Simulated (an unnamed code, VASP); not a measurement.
# SnTe2 (1T-SnTe2, 1 layer): VASP beside the unnamed code

Aim: how closely do two programs agree when they are given the same cell, functional and k mesh? Of the first pair: The structure shown is the start of the unnamed-code relaxation below; VASP solves that cell, so the two are compared at the walk's first step.

Calculated with the unnamed code; plane waves, with VASP 6.6.1 beside it; PBE.

## (1) Starting point

The cell holds 3 atoms: 2 Te and 1 Sn. Its edges and angles: a = 3.785 Å, b = 3.785 Å, c = 18.002 Å, α = 90.0°, β = 90.0°, γ = 120.0°. Vacuum lies along c.

## (2) the unnamed code: relaxation, PBE

The unnamed code runs on its default PAW (the set named soft_2) files.

The two programs are compared at the cell with which this relaxation starts, whose forces are those of its first step.

File input.yaml:

```yaml
crystal:
  lattice:
    - [3.784553, 0.0, 0.0]
    - [-1.8922765, 3.27751904, 0.0]
    - [0.0, 0.0, 18.0023461027]
  atoms:
    - { symbol: Te, position: [0.6666666667, 0.3333333333, 0.4166123658] }
    - { symbol: Sn, position: [0.0, 0.0, 0.5] }
    - { symbol: Te, position: [0.3333333333, 0.6666666667, 0.5833876342] }
kpoints:
  mp_grid: { grid: [12, 12, 1] }
hamiltonian:
  xc: pbe
scf:
  occupations: { method: fermi_dirac, width: 0.05 }
  convergence: { dr2_threshold: 1.0e-08 }
efield:
  axis: 3
  dipole_correction: true
  ramp_position: 0.97
  ramp_width: 0.04
relax:
  f_tol: 0.01
  cell: { fix: [c, alpha, beta] }
output:
  write_potential: true
  write_density: true
  volumetric_format: npy
```

Run with:

```sh
$ dft run input.yaml --threads 4 --pin off --max-ram 8192MiB --backend cpu --events-out ev --progress --plain --runs-dir out
```

Numbers of over 12 decimals in the logs are rounded to 6 here.

The program printed:

```text
Warning: relax.cell: scf.convergence.dr2_threshold = 1e-8 eV is looser than the 3e-10 eV advised for a relaxation that steers and ends on the stress (1e-10 eV for each atom of the cell: 3). What an SCF threshold leaves in a stress goes as its square root, and in the free energy as the threshold itself, and one threshold admits the most on a small cell: [figures from the program's tests cut] Set scf.convergence.dr2_threshold to 3e-10 eV or tighter. The threshold is an SCF's pass mark: one that does not reach it within its budget of iterations ends unconverged, or closes short of it on a stop that the run arms, and scf.convergence.dr2_threshold's page says what that costs each kind of run
Engine: dft, aarch64-unknown-linux-gnu
Pseudopotentials: kind: paw
Pseudopotential: Te, paw, valence charge 16, recommended cutoff 420 eV (normal), Te.paw
Pseudopotential: Sn, paw, valence charge 14, recommended cutoff 420 eV (normal), Sn.paw
Functional definition: PBE
  parameter kappa = 0.804
  parameter beta = 0.066725
  exchange = pbe_x(kappa = kappa, mu = beta*pi^2/3)
  correlation = pbe_c(beta = beta)
Crystal: 3 atoms, lattice volume = 223.300 Å³
Basis set: ecut = 420 eV, 4393 PW (Γ), exchange–correlation on 54×54×250 points (8 copies of the dense FFT grid, shifted against one another)
Bands: 28, of which v1, the nominal top of the filled ones, is band 23 counted from 1 (22 counted from 0)
Symmetry: 6 space group operations
k-points: 19 of 144 (time reversal used)
Non-local potential: Te, projectors of the file, l = 0: 2, l = 1: 2, l = 2: 2, l = 3: 2
Non-local potential: Sn, projectors of the file, l = 0: 2, l = 1: 2, l = 2: 2, l = 3: 2
PAW form: soft (Blöchl's): semilocal exchange-correlation on the pseudo side does not see the compensation charge
PAW one-centre angular grid: Te, 590 points (default); XC on 64 Gauss nodes
PAW one-centre angular grid: Sn, 590 points (default); XC on 64 Gauss nodes
Initial density: superposition of atomic densities (neutral atoms: chi_scale 0, normalization atom), corrected by the library's trained network
Initial wavefunctions: pseudopotential atomic-orbital guess
Functional: x = pbe(κ = 0.804, μ = 0.219515), c = pbe(β = 0.066725)
SCF iter   1: F=—  HF=-19982.085174 eV  |F-HF|=—  |Δ(HF+E_count)|=         —  Δρ=1.49e-3  dr2=2.51e-2  ethr=1.77e-3  p=0.000 e·Å  D=7.01e-5 V/Å  ΔV_dip=-0.00 eV  dr2_dipole=2.70e-8  V_vac-E_F(+/−)=4.78/4.78 eV  ⟨swp⟩=9.7  Hψ=3032  notcnv=0
efield: sawtooth ramp at fractional position 0.9700 (set: `efield.ramp_position`, or a place that a band, a saddle search or an elastic batch's reference lends), width 0.0400; the density the first Hamiltonian is built on has a dipole p = 0.000 e·Å; the dipole correction subtracts the counter field D = 7.01e-5 V/Å, which shifts the + side's vacuum level by -0.00 eV against the − side's; the planar-averaged density in the ramp window peaks in size at 2.4e-5 e/Å³
preconditioner: auto → LDOS  [metal: Δε(μ)=0.058 eV  Ē_g=9.662 eV  σ=0.050 eV  W_gap=0.27  n_scr=42 (ndim 8)  ℏωp=9.9 eV  f_vac=0.626  D(μ)=1.32/eV (n_scr^D=4)  β→1.0]
SCF iter   2: F=—  HF=-19982.091059 eV  |F-HF|=—  |Δ(HF+E_count)|=   5.88e-3  Δρ=2.01e-3  dr2=3.32e-2  ethr=5.46e-5  p=-0.000 e·Å  D=-4.30e-5 V/Å  ΔV_dip=0.00 eV  dr2_dipole=6.21e-9  V_vac-E_F(+/−)=5.15/5.15 eV  ⟨swp⟩=3.1  Hψ=1340  notcnv=0  defer=10
SCF iter   3: F=—  HF=-19982.083353 eV  |F-HF|=—  |Δ(HF+E_count)|=   7.71e-3  Δρ=4.68e-4  dr2=3.50e-4  ethr=5.46e-5  p=-0.000 e·Å  D=-1.05e-5 V/Å  ΔV_dip=0.00 eV  dr2_dipole=1.58e-9  V_vac-E_F(+/−)=5.00/5.00 eV  ⟨swp⟩=2.8  Hψ=1064  notcnv=0  defer=10
SCF iter   4: F=—  HF=-19982.083199 eV  |F-HF|=—  |Δ(HF+E_count)|=   1.53e-4  Δρ=1.07e-4  dr2=3.96e-5  ethr=7.61e-7  p=-0.000 e·Å  D=-5.04e-6 V/Å  ΔV_dip=0.00 eV  dr2_dipole=6.64e-10  V_vac-E_F(+/−)=5.00/4.99 eV  ⟨swp⟩=2.3  Hψ=966  notcnv=0  defer=10
SCF iter   5: F=—  HF=-19982.083176 eV  |F-HF|=—  |Δ(HF+E_count)|=   2.37e-5  Δρ=2.00e-5  dr2=7.77e-7  ethr=8.60e-8  p=-0.000 e·Å  D=-4.59e-6 V/Å  ΔV_dip=0.00 eV  dr2_dipole=1.74e-10  V_vac-E_F(+/−)=4.99/4.99 eV  ⟨swp⟩=2.0  Hψ=885  notcnv=0  defer=10
SCF iter   6: F=—  HF=-19982.083163 eV  |F-HF|=—  |Δ(HF+E_count)|=   1.30e-5  Δρ=5.42e-6  dr2=7.20e-8  ethr=1.69e-9  p=-0.000 e·Å  D=-5.00e-6 V/Å  ΔV_dip=0.00 eV  dr2_dipole=1.85e-11  V_vac-E_F(+/−)=4.99/4.99 eV  ⟨swp⟩=2.8  Hψ=1003  notcnv=0  defer=10
SCF iter   7: F=-19982.083163 eV  HF=-19982.083163 eV  |F-HF|=8.26e-10  |Δ(HF+E_count)|=   1.02e-8  Δρ=1.15e-6  dr2=4.47e-9  ethr=2.17e-11  p=-0.000 e·Å  D=-5.07e-6 V/Å  ΔV_dip=0.00 eV  dr2_dipole=3.50e-12  V_vac-E_F(+/−)=4.99/4.99 eV  ⟨swp⟩=10.7  Hψ=3665  notcnv=0
[...]
relax step   5: F+E_penalty+E_count = -19984.35109633 eV  Δ(F+E_penalty+E_count) = -6.881e-3 eV  max|allowed force component| = 1.994e-3 eV/Å  Δτ_max = 0.0104 Å  P = -0.011 GPa  Ω = 265.966 Å³  energy of the carried Pulay correction = -5.080e-3 eV  fix = [c, alpha, beta]  reactions: c +0.010 GPa  (6 SCF iters, accepted)
Basis set: ecut = 420 eV, 5089 PW (Γ), exchange–correlation on 60×60×250 points (8 copies of the dense FFT grid, shifted against one another)
Initial wavefunctions: pseudopotential atomic-orbital guess (no wavefunctions were taken with the density)
iter 1 solved again at ethr=1.62e-6 eV; its pass at ethr=3.10e-3 eV (dr2=7.43e-4 eV) is discarded
SCF iter   1: F=—  HF=-19984.350394 eV  |F-HF|=—  |Δ(HF+E_count)|=         —  Δρ=2.32e-4  dr2=5.38e-6  ethr=1.62e-6  p=-0.000 e·Å  D=-4.16e-6 V/Å  ΔV_dip=0.00 eV  dr2_dipole=2.79e-13  V_vac-E_F(+/−)=5.14/5.14 eV  ⟨swp⟩=3.1  Hψ=4011  notcnv=0
efield: sawtooth ramp at fractional position 0.9700 (set: `efield.ramp_position`, or a place that a band, a saddle search or an elastic batch's reference lends), width 0.0400; the density the first Hamiltonian is built on has a dipole p = -0.000 e·Å; the dipole correction subtracts the counter field D = -4.16e-6 V/Å, which shifts the + side's vacuum level by +0.00 eV against the − side's; the planar-averaged density in the ramp window peaks in size at 5.4e-6 e/Å³
preconditioner: auto → LDOS  [metal: Δε(μ)=0.028 eV  Ē_g=8.179 eV  σ=0.050 eV  W_gap=0.14  n_scr=40 (ndim 8)  ℏωp=9.1 eV  f_vac=0.600  D(μ)=1.50/eV (n_scr^D=4)  β→1.0]
SCF iter   2: F=—  HF=-19984.354964 eV  |F-HF|=—  |Δ(HF+E_count)|=   4.57e-3  Δρ=2.93e-5  dr2=2.27e-6  ethr=1.17e-8  p=-0.000 e·Å  D=-4.30e-6 V/Å  ΔV_dip=0.00 eV  dr2_dipole=1.15e-11  V_vac-E_F(+/−)=5.14/5.14 eV  ⟨swp⟩=3.0  Hψ=1266  notcnv=0
SCF iter   3: F=—  HF=-19984.354954 eV  |F-HF|=—  |Δ(HF+E_count)|=   1.03e-5  Δρ=9.42e-6  dr2=2.02e-7  ethr=4.94e-9  p=-0.000 e·Å  D=-4.05e-6 V/Å  ΔV_dip=0.00 eV  dr2_dipole=2.38e-14  V_vac-E_F(+/−)=5.14/5.14 eV  ⟨swp⟩=3.0  Hψ=1089  notcnv=0
SCF iter   4: F=-19984.354963 eV  HF=-19984.354963 eV  |F-HF|=4.83e-7  |Δ(HF+E_count)|=   8.55e-6  Δρ=1.77e-6  dr2=8.06e-9  ethr=2.17e-11  p=-0.000 e·Å  D=-4.20e-6 V/Å  ΔV_dip=0.00 eV  dr2_dipole=6.46e-13  V_vac-E_F(+/−)=5.14/5.14 eV  ⟨swp⟩=11.3  Hψ=4137  notcnv=0
SCF 6 converged in 4 iterations: F = -19984.354963 eV  dr2 = 8.06e-9
relax step   6: F+E_penalty+E_count = -19984.35496312 eV  Δ(F+E_penalty+E_count) = -3.867e-3 eV  max|allowed force component| = 9.880e-4 eV/Å  Δτ_max = 0.0000 Å  P = -0.009 GPa  Ω = 265.966 Å³  fix = [c, alpha, beta]  reactions: c +0.002 GPa  stress off target by 1.43e-2 GPa on what of the cell is left free  SCF on the basis re-selected at this cell (its energy is not comparable with the rows above)  (4 SCF iters)
basis re-selected at this cell: Δ(F+E_penalty+E_count) = -3.867e-3 eV, ΔP = +0.002 GPa vs the last step (what re-selecting the basis moved, of the pressure what is left beyond the Pulay correction that the steps carried, after the strain that the cell walked since its last selection, with what the two solves' SCF thresholds leave and, on support functions, any second-order correction that the steps lacked; it is no measure of the basis error at this ecutwfc). The dense FFT grid was sized anew with the basis: this SCF ran on 30×30×125 points, the steps before it on 27×27×125, so part of this shift can come from that change (see relax.cell in the input reference). [rest of the remark cut]
WARN: The input density's exchange-correlation potential varies sharply where the density is thin. Do not read a vacuum level from v_tot or v_xc, or from such a field of the output density. On a cell that repeats whose density bears no net charge and no dipole along the vacuum's axis use v_es (v_loc + v_h of the components); under efield.dipole_correction with no amplitude use v_es + v_field, which holds any external [...]
SCF converged after 4 iterations
Free energy (F): -19984.354963 eV
Harris-Foulkes:  -19984.354963 eV  (|F-HF|=4.83e-7)
Internal energy: -19984.342976 eV  (E = F + TS)
E sigma→0 (E₀):  -19984.348969 eV
Entropy (-TS):   -0.011987 eV (-3.996 meV/atom)
Fermi energy:    -0.177019 eV
Dipole field:    D = -0.000003 V/Å  (p = -0.000005 e·Å, saw-weighted, corrected)
Work function:   Φ+ = 5.1367 eV   Φ− = 5.1367 eV
Levels:          The Fermi level and band energies are counted from a zero that moves with the ramp; work functions are not
--- Per-component energies (eV) ---
  E_band       = -1022.614896
  E_kinetic    = 546.371030
  E_local      = -22388.445458  (includes V_loc(G=0)·N_el)
  E_nonlocal   = -651.949968
  E_hartree    = 11446.509212
  E_xc         = -628.967158
  E_vxc        = -301.607993  (∫ρ·V_xc dr)
  E_paw        = -13464.035621  (= ΣΔE_a)
  E_vpaw       = -1119.998054  (= ΣTr[D̂ρ^β])
  E_aug_tail   = -0.000398  (compensation charges beyond the density's cutoff)
  E_efield     = 0.000000  (sawtooth field / dipole correction)
  E_vefield    = 0.000027  (∫n·V_field dr)
  E_ewald      = 5156.175387
  E_smearing   = -0.011987  (= −TS)
  E_closure    = -0.000000  (closes the sum)
  Σ components = -19984.354963   (vs F -19984.354963, Δ=0.00e0)
--- Forces (eV/Å), atoms counted from 1 ---
  atom   1  Te     0.00000000     0.00000000    -0.00098196
  atom   2  Sn     0.00000000    -0.00000000    -0.00000611
  atom   3  Te     0.00000000    -0.00000000     0.00098803
  max |Σ_I F_I| component: 3.94e-8 eV/Å
--- Stress (GPa, compression-positive) ---
       -0.014305       0.000000       0.000000
       -0.000000      -0.014305       0.000000
       -0.000000       0.000000       0.001952
  P = ⅓ Tr σ = -0.0089 GPa (-0.089 kbar)
--- Band table (eV; the first three rows and the last of 19) ---
  k-point 0: bands = [... 19 lower, -0.6690, -0.6690, -0.2028, -0.2028, 0.6916, 2.4316, 3.0872, 3.0872, ... 1 higher]
  k-point 1: bands = [... 19 lower, -1.3469, -0.8990, -0.6044, -0.1490, 1.0915, 2.7369, 3.1291, 3.2311, ... 1 higher]
  k-point 2: bands = [... 19 lower, -1.6578, -1.3179, -1.2706, -0.1748, 1.1648, 2.8263, 3.5665, 3.8733, ... 1 higher]
  k-point 18: bands = [... 19 lower, -3.7016, -3.5114, -1.2662, -1.2662, 0.4656, 3.7861, 3.7861, 4.6457, ... 1 higher]
--- Relaxed structure (5 steps of the walk, 5 accepted, 1 SCFs on fresh bases) ---
  F+E_penalty+E_count = -19984.35496312 eV   max|allowed force component| = 9.880e-4 eV/Å   (the final SCF, on the basis selected at the relaxed cell)
  cell:  # Å, volume = 265.9657 Å³
    - [4.130313, 0, 0]
    - [-2.065156, 3.576956, 0]
    - [0, 0, 18.0023461027]
  atoms:
    - { symbol: Te, position: [0.666667, 0.333333, 0.400917] }
    - { symbol: Sn, position: [0, 0, 0.500000] }
    - { symbol: Te, position: [0.333333, 0.666667, 0.599083] }
```

The job ended after 14 s (4 threads of Arm Neoverse V2, shared host; peak memory 0.6 GiB).

In the SCF lines HF is the Harris–Foulkes energy and dr2 the Hartree energy of the density residual, in eV; the loop may stop once dr2 is under the threshold and the program's other checks hold. Hψ counts applications of the Hamiltonian.

## (3) VASP: single point, PBE, start cell, pair 1

The same cell, functional, mesh and smearing now go to VASP, with its own data sets.

Lines of VASP's logs that name or quote its potential files are left out.

File INCAR:

```
SYSTEM = SnTe2
PREC = Accurate
ENCUT = 400
EDIFF = 1E-06
NELM = 120
ISMEAR = -1
SIGMA = 0.05
LREAL = .FALSE.
ALGO = Normal
GGA = PE
NBANDS = 19
LORBIT = 11
LWAVE = .FALSE.
LCHARG = .FALSE.
ISIF = 2
LDIPOL = .TRUE.
IDIPOL = 3
DIPOL = 0.5 0.5 0.5
LVHAR = .TRUE.
LASPH = .TRUE.
GGA_COMPAT = .FALSE.
NELMDL = -8
```

File POSCAR:

```
SnTe2
1.0
    3.7845530000      0.0000000000      0.0000000000
   -1.8922770000      3.2775190000      0.0000000000
    0.0000000000      0.0000000000     18.0023460000
Te Sn
2 1
Direct
    0.6666667920      0.3333332316      0.4166123682
    0.3333334723      0.6666667684      0.5833876318
    0.0000000000      0.0000000000      0.5000000000
```

File KPOINTS:

```
Automatic mesh
0
Gamma
12 12 1
0 0 0
```

PAW data sets: Te and Sn_d (PBE family, release 64).

Run with:

```sh
$ mpirun -np 1 vasp_std
```

The program printed:

```text
[banner, memory and clock lines left out]
running    1 mpi-ranks, on    1 nodes
 distrk:  each k-point on    1 cores,    1 groups
 distr:  one band on    1 cores,    1 groups

 POSCAR found type information on POSCAR TeSn
 POSCAR found :  2 types and       3 ions
 LDA part: xc-table for (Slater+PW92), standard interpolation
 POSCAR, INCAR and KPOINTS ok, starting setup
 FFT: planning ... GRIDC
 FFT: planning ... GRID_SOFT
 FFT: planning ... GRID
 WAVECAR not read
 entering main loop
       N       E                     dE             d eps       ncg     rms          rms(c)
DAV:   1     0.171933887257E+03    0.17193E+03   -0.10152E+04   810   0.960E+02
DAV:   2     0.698033953124E+01   -0.16495E+03   -0.16037E+03   919   0.231E+02
DAV:   3    -0.765761227769E+01   -0.14638E+02   -0.14517E+02   896   0.883E+01
DAV:   4    -0.821810320044E+01   -0.56049E+00   -0.56000E+00  1063   0.181E+01
DAV:   5    -0.822804400786E+01   -0.99408E-02   -0.99404E-02  1091   0.221E+00
DAV:   6    -0.822836337900E+01   -0.31937E-03   -0.31937E-03  1090   0.269E-01
DAV:   7    -0.822837692283E+01   -0.13544E-04   -0.13544E-04  1107   0.481E-02
DAV:   8    -0.822837766742E+01   -0.74458E-06   -0.74454E-06  1026   0.836E-03    0.117E+01
DAV:   9    -0.809887380415E+01    0.12950E+00   -0.13862E-01   982   0.437E+00    0.735E+00
DAV:  10    -0.806063419325E+01    0.38240E-01   -0.17073E-01   953   0.314E+00    0.801E-01
DAV:  11    -0.805688741618E+01    0.37468E-02   -0.22952E-02   924   0.176E+00    0.441E-01
DAV:  12    -0.805694427028E+01   -0.56854E-04   -0.12168E-03   903   0.276E-01    0.719E-02
DAV:  13    -0.805691337998E+01    0.30890E-04   -0.20778E-04  1125   0.150E-01    0.452E-02
DAV:  14    -0.805691157768E+01    0.18023E-05   -0.88921E-05   859   0.598E-02    0.247E-02
DAV:  15    -0.805693012611E+01   -0.18548E-04   -0.49868E-06   865   0.124E-02    0.166E-02
DAV:  16    -0.805699653794E+01   -0.66412E-04   -0.21726E-05   773   0.144E-02    0.289E-03
DAV:  17    -0.805701749010E+01   -0.20952E-04   -0.21652E-06   744   0.488E-03    0.406E-03
DAV:  18    -0.805704637653E+01   -0.28886E-04   -0.28266E-06   741   0.714E-03    0.237E-03
DAV:  19    -0.805705166575E+01   -0.52892E-05   -0.53441E-08   754   0.314E-03    0.943E-04
DAV:  20    -0.805707274331E+01   -0.21078E-04   -0.62209E-07   692   0.332E-03    0.915E-04
DAV:  21    -0.805707598922E+01   -0.32459E-05   -0.52460E-08   729   0.144E-03    0.452E-04
DAV:  22    -0.805707825379E+01   -0.22646E-05   -0.73765E-08   692   0.851E-04    0.109E-04
DAV:  23    -0.805707863600E+01   -0.38221E-06   -0.76059E-09   691   0.370E-04
   1 F= -.80570786E+01 E0= -.80520906E+01  d E =-.997608E-02
```

(Part 1 of 2 ends here.)

[Lines on the potential files, build, host, timing and source positions are cut from VASP's logs without a mark.]

[Logs are printed without paths, hosts, clocks, repeated set-up lines and the standing remarks that a program may print on its own settings, such as how far it seeks lower states.]

[Hosts, paths, dates, database ids (printed as entryN), source tags and the programs' standing remarks are cut or masked in the printed files.]

[VASP runs that did not converge can be left out without a line of their own.]
